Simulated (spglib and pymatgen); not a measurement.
This cell was written in a non-standard basis with a shifted origin.

```
SrGaGe
1.0
    2.13471    -3.69742     0.00000
    2.13471    -3.69742     4.71169
   -6.40412     3.69742     4.71169
Ga Ge Sr
1 1 1
Direct
  0.72044   0.87339   0.30174
  0.38710   0.20673   0.96841
  0.55377   0.04006   0.63507
```

**Question.** What is the symmetry of this crystal? Give space group, standard cell and sites.

**Answer.** Hexagonal, point group -6m2, Pearson symbol hP3; the primitive cell holds 3 atoms. Sites, in one of the equivalent choices of origin:

Space group P-6m2 (No. 187); a = b = 4.269 Å, c = 4.712 Å, α = β = 90.00°, γ = 120.00°

| atom | site | symmetry | x | y | z |
|---|---|---|---|---|---|
| Sr | 1a | -6m2 | 0.0000 | 0.0000 | 0.0000 |
| Ga | 1d | -6m2 | 0.3333 | 0.6667 | 0.5000 |
| Ge | 1f | -6m2 | 0.6667 | 0.3333 | 0.5000 |

The structure is the DFT-relaxed one (GGA, GGA+U or r2SCAN) of Materials Project entry mp-1218272. (spglib and pymatgen; tolerance 0.01 Å.)
